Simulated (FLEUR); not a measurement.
# 1 ML Ni on Au(111), fcc site, 4 substrate layers: moments or none

Wanted: the moments of 1 ML Ni on Au(111), fcc site, 4 substrate layers and the energy gained by spin polarisation.

Program: FLEUR MaX-R8.1. Level of theory: PBE; all-electron FLAPW film, Dirac cores, scalar-relativistic bands. Results are calculated unless marked as measured.

### 1. The starting structure

The cell holds 5 atoms: 4 Au and 1 Ni. Its edges and angles: a = 2.878 Å, b = 2.878 Å, c = 23.151 Å, α = 90.0°, β = 90.0°, γ = 120.0°. Pseudomorphic film on a typed substrate lattice, hard-sphere layer spacings, unrelaxed. Vacuum lies along c.

As a file:

```cif
data_structure
_symmetry_space_group_name_H-M 'P 1'
_symmetry_Int_Tables_number 1
_cell_length_a 2.8779
_cell_length_b 2.8779
_cell_length_c 23.1509
_cell_angle_alpha 90.000
_cell_angle_beta 90.000
_cell_angle_gamma 120.000
_cell_volume 166.06
loop_
_atom_site_label
_atom_site_type_symbol
_atom_site_fract_x
_atom_site_fract_y
_atom_site_fract_z
_atom_site_occupancy
Au1 Au 0.00000 0.00000 0.30236 1
Au2 Au 0.66667 0.33333 0.40386 1
Au3 Au 0.33333 0.66667 0.50536 1
Au4 Au 0.00000 0.00000 0.60686 1
Ni5 Ni 0.66667 0.33333 0.69764 1
```

The settings of this session are cheaper than careful work needs (see the inputs), so it shows what such settings give, not the properties of the crystal.

### 2. Run 1 (ferro +)

The parallel start is the test of whether parallel moments hold.

inpgen writes inp.xml from crystal.txt; cutoffs, mixing, functional, smearing and local orbitals are then set in the file. The k list default-1 (kpts.xml, not shown) is a Γ-centred 6×6×1 mesh; where the ranks do not divide the number of points, some are split in two of half the weight.

The input, inp.xml:

```
<?xml version="1.0" encoding="UTF-8" standalone="no"?>
<fleurInput fleurInputVersion="0.39">
   <comment>
      NiAu4
   </comment>
   <calculationSetup>
      <cutoffs Kmax="3.6" Gmax="10.8" GmaxXC="10.8" numbands="0"/>
      <scfLoop itmax="120" minDistance="0.00002" maxIterBroyd="25" imix="Anderson" alpha="0.03" precondParam="0.0" spinf="2.0" sdNocoIR="T"/>
      <coreElectrons ctail="T" frcor="F" kcrel="0" coretail_lmax="0"/>
      <xcFunctional name="pbe" relativisticCorrections="F"/>
      <magnetism jspins="2"/>
      <soc l_soc="F" theta="0.0" phi="0.0" spav="F"/>
      <expertModes spex="0" secvar="F"/>
      <geometryOptimization l_f="F" forcealpha="1.0" forcemix="BFGS" epsdisp="0.00001" epsforce="0.00001"/>
      <ldaU l_linMix="F" mixParam="0.05" spinf="1.0"/>
   </calculationSetup>
   <cell>
      <bzIntegration valenceElectrons="86.0" mode="hist" fermiSmearingEnergy="0.0055124">
         <kPointListSelection listName="default-1"/>
         <xi:include xmlns:xi="http://www.w3.org/2001/XInclude" href="kpts.xml"> </xi:include>
      </bzIntegration>
      <xi:include xmlns:xi="http://www.w3.org/2001/XInclude" href="sym.xml"> </xi:include>
      <filmLattice scale="1.0" dVac="22.89" dTilda="25.39">
         <bravaisMatrixFilm>
            <row-1>    5.4384898823775831    -0.0000004318780085</row-1>
            <row-2>   -2.7192445671741967     4.7098706122907270</row-2>
         </bravaisMatrixFilm>
         <vacuumEnergyParameters vacuum="1" spinUp="-.25" spinDown="-.25"/>
         <vacuumEnergyParameters vacuum="2" spinUp="-.25" spinDown="-.25"/>
      </filmLattice>
   </cell>
   <atomSpecies>
      <species name="Gold (Au)" element="Au" atomicNumber="79">
         <mtSphere radius="2.4" gridPoints="793" logIncrement="0.017"/>
         <atomicCutoffs lmax="10" lnonsphr="8"/>
         <electronConfig flipSpins="F">
            <coreConfig>(1s1/2) (2s1/2) (2p1/2) (2p3/2) (3s1/2) (3p1/2) (3p3/2) (4s1/2) (3d3/2) (3d5/2) (4p1/2) (4p3/2) (5s1/2) (4d3/2) (4d5/2) (4f5/2) (4f7/2)</coreConfig>
            <valenceConfig>(5p1/2) (5p3/2) (6s1/2) (5d3/2) (5d5/2)</valenceConfig>
            <stateOccupation state="(6s1/2)" spinUp="0.500000" spinDown="0.500000"/>
         </electronConfig>
         <energyParameters s="6" p="6" d="5" f="5"/>
         <lo type="SCLO" l="1" n="5" eDeriv="0"/>
      </species>
      <species name="Nickel (Ni1.001" element="Ni" atomicNumber="28">
         <mtSphere radius="2.4" gridPoints="793" logIncrement="0.016"/>
         <atomicCutoffs lmax="10" lnonsphr="8"/>
         <electronConfig flipSpins="F">
            <coreConfig>(1s1/2) (2s1/2) (2p1/2) (2p3/2)</coreConfig>
            <valenceConfig>(3s1/2) (3p1/2) (3p3/2) (4s1/2) (3d3/2) (3d5/2)</valenceConfig>
            <stateOccupation state="(3d3/2)" spinUp="1.6" spinDown="1.6"/>
            <stateOccupation state="(3d5/2)" spinUp="2.9005" spinDown="1.8995"/>
         </electronConfig>
         <energyParameters s="4" p="4" d="3" f="4"/>
         <lo type="SCLO" l="0" n="3" eDeriv="0"/>
         <lo type="SCLO" l="1" n="3" eDeriv="0"/>
      </species>
   </atomSpecies>
   <atomGroups>
      <atomGroup species="Gold (Au)">
         <filmPos label="                   1">.0000000000 .0000000000 -8.6463423319</filmPos>
         <force calculate="T" relaxXYZ="TTT"/>
      </atomGroup>
      <atomGroup species="Gold (Au)">
         <filmPos label="                   2">-1.000/3.000 1.000/3.000 -4.2058368233</filmPos>
         <force calculate="T" relaxXYZ="TTT"/>
      </atomGroup>
      <atomGroup species="Gold (Au)">
         <filmPos label="                   3">1.000/3.000 -1.000/3.000 .2346686852</filmPos>
         <force calculate="T" relaxXYZ="TTT"/>
      </atomGroup>
      <atomGroup species="Gold (Au)">
         <filmPos label="                   4">.0000000000 .0000000000 4.6751741937</filmPos>
         <force calculate="T" relaxXYZ="TTT"/>
      </atomGroup>
      <atomGroup species="Nickel (Ni1.001">
         <filmPos label="                   5">-1.000/3.000 1.000/3.000 8.6463423319</filmPos>
         <force calculate="T" relaxXYZ="TTT"/>
      </atomGroup>
   </atomGroups>
   <output dos="F" band="F" slice="F">
      <bandDOS minEnergy="-.5*Htr" maxEnergy="0.5*Htr" sigma="0.015" storeEVData="T"/>
      <plotting iplot="0" polar="F">
         <plot TwoD="T" vec1="  1.0  0.0  0.0" vec2="  0.0  1.0  0.0" vec3="  0.0  0.0  1.0" zero="  0.0  0.0 -0.5" file="plot"/>
      </plotting>
      <moessbauerParams electricFieldGradient="F" isomerShift="F" coreHyperfine="F" valenceHyperfine="F"/>
   </output>
</fleurInput>
```

The input, crystal.txt:

```
NiAu4
&input film=T cartesian=F /
2.87792490752  -0.00000022854  0.00000000000
-1.43896225584  2.49235619436  0.00000000000
0.00000000000  0.00000000000  1.00000000000
1.8897261246
1.0 1.0 1.0

5
79 0.00000000000  0.00000000000  -8.64634233185
79 0.66666666667  0.33333333333  -4.20583682332
79 0.33333333333  0.66666666667  0.23466868520
79 0.00000000000  0.00000000000  4.67517419372
28 0.66666666667  0.33333333333  8.64634233185 : 1.001

&kpt div1=6 div2=6 div3=1 gamma=T /
```

The run is started by

```sh
OMP_NUM_THREADS=1 inpgen -f crystal.txt > inpgen.log  # inp.xml is then edited as shown
OMP_NUM_THREADS=4 fleur_MPI > fleur.log
```

The program printed:

```text
Welcome to FLEUR        (www.flapw.de)
      MaX-Release 8.1          (www.max-centre.eu)

 ========== k-point set info ==========
 Selected k-point list: default-1
 k-point list type: mesh
 6 x 6 x 1
 Number of k points: 7

 ------------Calculation Setup---------------------------
 Number of MPI-tasks      :            1
 Number of PE/node        :            1
 Number of OMP-threads    :            4
 Most efficient MPI parallelization for:
           1           7
 Additional eigenvalue parallelization possible
 Number of basis functions:          561
 Approximate size of matrices (H+S) per k-point:         0.009 GB
 --------------------------------------------------------
 Iteration:     1   Distance:      30.53764238 me/bohr^3
 Iteration:     2   Distance:      18.53236752 me/bohr^3
 Iteration:     3   Distance:      26.34606166 me/bohr^3
 Iteration:     4   Distance:      10.44665326 me/bohr^3
 Iteration:     5   Distance:       9.12300948 me/bohr^3
 Iteration:     6   Distance:       8.19714163 me/bohr^3
 Iteration:     7   Distance:      12.12450230 me/bohr^3
 Iteration:     8   Distance:       9.82569511 me/bohr^3
 Iteration:     9   Distance:       7.78074346 me/bohr^3
 Iteration:    10   Distance:       8.14294893 me/bohr^3
[... 36 iterations left out ...]
 Iteration:    47   Distance:       0.00016902 me/bohr^3
 Iteration:    48   Distance:       0.00008941 me/bohr^3
 Iteration:    49   Distance:       0.00005542 me/bohr^3
 Iteration:    50   Distance:       0.00014319 me/bohr^3
 Iteration:    51   Distance:       0.00003814 me/bohr^3
 Iteration:    52   Distance:       0.00003136 me/bohr^3
 Iteration:    53   Distance:       0.00005408 me/bohr^3
 Iteration:    54   Distance:       0.00004432 me/bohr^3
 Iteration:    55   Distance:       0.00003277 me/bohr^3
 Iteration:    56   Distance:       0.00001144 me/bohr^3

 ********************************************************************
 Run finished successfully
 Stop message:
   all done
 ********************************************************************

--- out.xml (last complete iteration) ---
<iteration numberForCurrentRun="   56" overallNumber="   56">
         [... left out ...]
         <bandgap value="0.0437213326" units="eV"/>
         <sumValenceSingleParticleEnergies value="-93.9200539988" units="Htr"/>
         <FermiEnergy value="-0.1730649400" units="Htr"/>
         <valenceDensity>
            <mtCharges spin="1">
               <mtCharge atomType="1" total="7.5414771" s="0.2260786" p="3.0863504" d="4.2170596" f="0.0094716"/>
               <mtCharge atomType="2" total="7.5689532" s="0.2173862" p="3.1148394" d="4.2202731" f="0.0130881"/>
               <mtCharge atomType="3" total="7.5690074" s="0.2192718" p="3.1183953" d="4.2150069" f="0.0129856"/>
               <mtCharge atomType="4" total="7.5659851" s="0.2255076" p="3.1213985" d="4.2023219" f="0.0133841"/>
               <mtCharge atomType="5" total="8.7342759" s="1.1866981" p="3.1054587" d="4.4327612" f="0.0069275"/>
            </mtCharges>
            <mtCharges spin="2">
               <mtCharge atomType="1" total="7.5455893" s="0.2272220" p="3.0867521" d="4.2196172" f="0.0094795"/>
               <mtCharge atomType="2" total="7.5718824" s="0.2185769" p="3.1148363" d="4.2220203" f="0.0130815"/>
               <mtCharge atomType="3" total="7.5713476" s="0.2197252" p="3.1178645" d="4.2174060" f="0.0130009"/>
               <mtCharge atomType="4" total="7.5756244" s="0.2297788" p="3.1263304" d="4.2025104" f="0.0136438"/>
               <mtCharge atomType="5" total="8.2587013" s="1.1912801" p="3.1144323" d="3.9434384" f="0.0071112"/>
            </mtCharges>
            <spinDependentCharge spin="1" total="43.2060309" interstitial="4.1304113" mtSpheres="38.9796987" vacuum1="0.0374991" vacuum2="0.0584217"/>
            <spinDependentCharge spin="2" total="42.7939695" interstitial="4.1705320" mtSpheres="38.5231450" vacuum1="0.0411527" vacuum2="0.0591397"/>
            <totalCharge value="86.0000003322"/>
         </valenceDensity>
         [... left out ...]
         <allElectronCharges>
            <spinDependentCharge spin="1" total="172.2060308" interstitial="4.1326088" mtSpheres="167.9774993" vacuum1="0.0374991" vacuum2="0.0584236"/>
            <spinDependentCharge spin="2" total="171.7939695" interstitial="4.1727298" mtSpheres="167.5209453" vacuum1="0.0411527" vacuum2="0.0591416"/>
            <totalCharge value="344.0000003003"/>
         </allElectronCharges>
         <magneticMomentsInMTSpheres units="muBohr">
            <globalMagMoment atomType="1" vec="0.00000   0.00000  -0.00411"/>
            <localMagMoment atomType="1" vec="0.00000   0.00000  -0.00411"/>
            <globalMagMoment atomType="2" vec="0.00000   0.00000  -0.00293"/>
            <localMagMoment atomType="2" vec="0.00000   0.00000  -0.00293"/>
            <globalMagMoment atomType="3" vec="0.00000   0.00000  -0.00234"/>
            <localMagMoment atomType="3" vec="0.00000   0.00000  -0.00234"/>
            <globalMagMoment atomType="4" vec="0.00000   0.00000  -0.00964"/>
            <localMagMoment atomType="4" vec="0.00000   0.00000  -0.00964"/>
            <globalMagMoment atomType="5" vec="0.00000   0.00000   0.47557"/>
            <localMagMoment atomType="5" vec="0.00000   0.00000   0.47557"/>
         </magneticMomentsInMTSpheres>
         <moessbauerParams unitsHFF="kG" unitsIS="e/bohr^3" unitsEFG="Htr/bohr^2">
         </moessbauerParams>
         <totalEnergy value="   -77712.4583642399" units="Htr">
            <sumOfEigenvalues value="   -47902.8371311424">
               <coreElectrons value="-47808.9170771437"/>
               <valenceElectrons value="-93.9200539988"/>
            </sumOfEigenvalues>
            <densityCoulombPotentialIntegral value="-135006.6984343621"/>
            <densityEffectivePotentialIntegral value="-137002.7619073960"/>
            <chargeDenXCDenIntegral value="-1525.6648864104"/>
            <FockExchangeEnergyValence value="0.0000000000"/>
            <FockExchangeEnergyCore value="0.0000000000"/>
            <atomTypeDependentContributions atomType="1">
               <electronNucleiInteractionDifferentMTs value="23965.5765371187"/>
               <MadelungTerm value="-23.4114105953"/>
            </atomTypeDependentContributions>
            <atomTypeDependentContributions atomType="2">
               <electronNucleiInteractionDifferentMTs value="23966.6638165074"/>
               <MadelungTerm value="-22.0535906109"/>
            </atomTypeDependentContributions>
            <atomTypeDependentContributions atomType="3">
               <electronNucleiInteractionDifferentMTs value="23966.5998488419"/>
               <MadelungTerm value="-22.0979603777"/>
            </atomTypeDependentContributions>
            <atomTypeDependentContributions atomType="4">
               <electronNucleiInteractionDifferentMTs value="23966.4702397680"/>
               <MadelungTerm value="-22.2370470419"/>
            </atomTypeDependentContributions>
            <atomTypeDependentContributions atomType="5">
               <electronNucleiInteractionDifferentMTs value="1824.2167186004"/>
               <MadelungTerm value="-4.0418674397"/>
            </atomTypeDependentContributions>
            <tkbTimesEntropy value="0.0107161515"/>
            <freeEnergy value="-77712.4690803914"/>
            <extrapolationTo0K value="-77712.4637223156"/>
         </totalEnergy>
         <densityConvergence units="me/bohr^3">
            <chargeDensity spin="1" distance="0.0000036977"/>
            <chargeDensity spin="2" distance="0.0000105254"/>
            <overallChargeDensity distance="0.0000114426"/>
            <spinDensity distance="0.0000108620"/>
         </densityConvergence>
      </iteration>
```

Run time: 4.8 min. Hardware: 1 MPI rank of Arm Neoverse V1, shared host; peak memory 0.36 GiB.

Spin moment in the muffin-tin sphere by atom:

```tsv
atom	spin moment in the muffin-tin sphere (μB)
Au1	-0.004
Au2	-0.003
Au3	-0.002
Au4	-0.010
Ni5	0.476
```

Read from the output:

- free energy: -2114664.0123 eV
- program's band gap on this mesh (in a metal only a level spacing): 0.04372 eV
- magnetization: 0.4121 μB
- final state: ferromagnetic

After 56 cycles the largest moment stands at 0.476 μB.

### 3. Run 2 (no spin polarisation)

Without spin polarisation no moment can form, so the difference from the other runs is what forming moments gains.

inp.xml: that of step 2 with these lines changed.

```diff
@@ -10,3 +10,3 @@
       <xcFunctional name="pbe" relativisticCorrections="F"/>
-      <magnetism jspins="2"/>
+      <magnetism jspins="1"/>
       <soc l_soc="F" theta="0.0" phi="0.0" spav="F"/>
@@ -43,3 +43,3 @@
       </species>
-      <species name="Nickel (Ni1.001" element="Ni" atomicNumber="28">
+      <species name="Nickel (Ni)" element="Ni" atomicNumber="28">
          <mtSphere radius="2.4" gridPoints="793" logIncrement="0.016"/>
@@ -49,4 +49,4 @@
             <valenceConfig>(3s1/2) (3p1/2) (3p3/2) (4s1/2) (3d3/2) (3d5/2)</valenceConfig>
-            <stateOccupation state="(3d3/2)" spinUp="1.6" spinDown="1.6"/>
-            <stateOccupation state="(3d5/2)" spinUp="2.9005" spinDown="1.8995"/>
+            <stateOccupation state="(3d3/2)" spinUp="1.600000" spinDown="1.600000"/>
+            <stateOccupation state="(3d5/2)" spinUp="2.400000" spinDown="2.400000"/>
          </electronConfig>
@@ -74,3 +74,3 @@
       </atomGroup>
-      <atomGroup species="Nickel (Ni1.001">
+      <atomGroup species="Nickel (Ni)">
          <filmPos label="                   5">-1.000/3.000 1.000/3.000 8.6463423319</filmPos>
```

crystal.txt: that of step 2 with these lines changed.

```diff
@@ -13,3 +13,3 @@
 79 0.00000000000  0.00000000000  4.67517419372
-28 0.66666666667  0.33333333333  8.64634233185 : 1.001
+28 0.66666666667  0.33333333333  8.64634233185
```

The program printed:

```text
[banner, memory and clock lines left out]
Welcome to FLEUR        (www.flapw.de)
      MaX-Release 8.1          (www.max-centre.eu)

 ========== k-point set info ==========
 Selected k-point list: default-1
 k-point list type: mesh
 6 x 6 x 1
 Number of k points: 7

 ------------Calculation Setup---------------------------
 Number of PE/node        :            1
 Number of OMP-threads    :            4
 Most efficient MPI parallelization for:
           1           7
 Additional eigenvalue parallelization possible
 Number of basis functions:          561
 Approximate size of matrices (H+S) per k-point:         0.009 GB
 Iteration:     1   Distance:      31.60252583 me/bohr^3
 Iteration:     2   Distance:      18.74284660 me/bohr^3
 Iteration:     3   Distance:      27.78927812 me/bohr^3
 Iteration:     4   Distance:      12.29221456 me/bohr^3
 Iteration:     5   Distance:      10.05595474 me/bohr^3
 Iteration:     6   Distance:      36.56973558 me/bohr^3
 Iteration:     7   Distance:      22.83063679 me/bohr^3
 Iteration:     8   Distance:      11.28691270 me/bohr^3
 Iteration:     9   Distance:      12.05654210 me/bohr^3
 Iteration:    10   Distance:      11.12515410 me/bohr^3
[... 20 iterations left out ...]
 Iteration:    31   Distance:       0.01432943 me/bohr^3
 Iteration:    32   Distance:       0.00454944 me/bohr^3
 Iteration:    33   Distance:       0.00126314 me/bohr^3
 Iteration:    34   Distance:       0.00285180 me/bohr^3
 Iteration:    35   Distance:       0.00070564 me/bohr^3
 Iteration:    36   Distance:       0.00016755 me/bohr^3
 Iteration:    37   Distance:       0.00011989 me/bohr^3
 Iteration:    38   Distance:       0.00008951 me/bohr^3
 Iteration:    39   Distance:       0.00004586 me/bohr^3
 Iteration:    40   Distance:       0.00000978 me/bohr^3

 ********************************************************************
 Run finished successfully
 Stop message:
   all done
 ********************************************************************

--- out.xml (last complete iteration) ---
<iteration numberForCurrentRun="   40" overallNumber="   40">
         [... left out ...]
         <bandgap value="0.0299645508" units="eV"/>
         <sumValenceSingleParticleEnergies value="-93.9412142595" units="Htr"/>
         <FermiEnergy value="-0.1742288403" units="Htr"/>
         <valenceDensity>
            <mtCharges spin="1">
               <mtCharge atomType="1" total="15.0870965" s="0.4533147" p="6.1730678" d="8.4367284" f="0.0189503"/>
               <mtCharge atomType="2" total="15.1409349" s="0.4359276" p="6.2296270" d="8.4424803" f="0.0261664"/>
               <mtCharge atomType="3" total="15.1401723" s="0.4389195" p="6.2358873" d="8.4326484" f="0.0260139"/>
               <mtCharge atomType="4" total="15.1408635" s="0.4547852" p="6.2473952" d="8.4048390" f="0.0271022"/>
               <mtCharge atomType="5" total="16.9973188" s="2.3758740" p="6.2181079" d="8.3844453" f="0.0140291"/>
            </mtCharges>
            <spinDependentCharge spin="1" total="86.0000003" interstitial="8.2979670" mtSpheres="77.5063861" vacuum1="0.0780641" vacuum2="0.1175832"/>
            <totalCharge value="86.0000003323"/>
         </valenceDensity>
         [... left out ...]
         <totalEnergy value="   -77712.4579180930" units="Htr">
            <sumOfEigenvalues value="   -47903.0624463652">
               <coreElectrons value="-47809.1212321057"/>
               <valenceElectrons value="-93.9412142595"/>
            </sumOfEigenvalues>
            <densityCoulombPotentialIntegral value="-135006.9179326814"/>
            <densityEffectivePotentialIntegral value="-137002.9798593741"/>
            <chargeDenXCDenIntegral value="-1525.6637730637"/>
            <FockExchangeEnergyValence value="0.0000000000"/>
            <FockExchangeEnergyCore value="0.0000000000"/>
         [... left out ...]
            <tkbTimesEntropy value="0.0109339043"/>
            <freeEnergy value="-77712.4688519972"/>
            <extrapolationTo0K value="-77712.4633850451"/>
         </totalEnergy>
         <densityConvergence units="me/bohr^3">
            <chargeDensity spin="1" distance="0.0000097847"/>
         </densityConvergence>
      </iteration>
```

Elapsed: 1.9 min, on 1 MPI rank; peak memory 0.2 GiB.

Numbers from this step:

```yaml
free_energy: -2114664.0061 eV
program_s_band_gap_on_this_mesh_in_a_metal_only_a_level_spacing: 0.02996 eV
final_state: non-magnetic (no spin polarisation)
```

It lies 6.21 meV a seeded atom over the first start.

### 4. Energies of the orders

Free energies are divided by the number of seeded atoms.

Orders:

```tsv
start	final state	typed order kept	energy over the lowest (meV a seeded atom)	largest sphere moment (μB)	net moment (μB a primitive cell)	mesh matched	CPU time (s)
ferro +	ferromagnetic	yes	0	0.4756	0.4121	yes	408.4
no spin polarisation	non-magnetic	-	6.215	0	0	yes	170.3
```

(Continued in part 2 of 2.)

[Logs and program files are shortened in this print: banners, set-up blocks, solver, clock and traceback lines can be left out without a mark of their own.]

[Logs are printed without paths, hosts, clocks, repeated set-up lines and the standing remarks that a program may print on its own settings, such as how far it seeks lower states.]

[Hosts, paths, dates, database ids (printed as entryN), source tags and the programs' standing remarks are cut or masked in the printed files.]

[Where a cell is said to come from a database of computed structures, the database is the Materials Project.]
